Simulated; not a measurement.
Species: CH2O2S, SMILES `OC(S)=O` (S–C–O–H torsion -180°, O–C–S–H torsion 180°) (charge 0, multiplicity 1), formula CH₂O₂S.

Task: How many basis functions does frozen-core CCSD(T)/cc-pVTZ // B3LYP-D3(BJ)/def2-TZVP use, how many core orbitals are frozen, and how many electrons are correlated?

Result: 152 basis functions and 8 frozen orbitals, which leaves 24 correlated electrons. Core time is of the order of seconds.
